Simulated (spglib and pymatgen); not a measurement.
Film: RbBH4, F-43m (No. 216), a = b = c = 6.9065 Å, α = β = γ = 90.00°.

Substrate: AlN, P6₃mc (No. 186), a = b = 3.1286 Å, c = 5.0170 Å, α = β = 90.00°, γ = 120.00°; face (001).

Task: How well do low-index faces of RbBH4 match AlN (001)? Give a small common cell within about 3 % in length and 1 % in angle.

Result: This is not unique; one that fits is lattice matching after Zur and McGill, cells up to 250 Å², about 3 % in length and 1 % in angle, strain as put on the film; geometry alone, chemistry at the interface ignored.

| film face | film meshes | substrate meshes | area (Å²) | side 1 (Å) | side 2 (Å) | angle (°) | strain 1 (%) | strain 2 (%) |
|---|---|---|---|---|---|---|---|---|
| (001) | 9 | 25 | 211.9 | 14.34 | 15.64 | 70.9 | -2.1 | +1.3 |
| (110) | 7 | 27 | 228.9 | 8.28 | 27.81 | 83.9 | -2.1 | -0.9 |
| (111) | 3 | 7 | 59.3 | 8.28 | 8.28 | 60.0 | -2.1 | -2.1 |
| (211) | none | – | – | – | – | – | – | – |

AlN: The structure is the DFT-relaxed one (GGA, GGA+U or r2SCAN) of Materials Project entry mp-661.

The structure is the DFT-relaxed one (GGA, GGA+U or r2SCAN) of Materials Project entry mp-1219553. (spglib and pymatgen; tolerance 0.01 Å.)
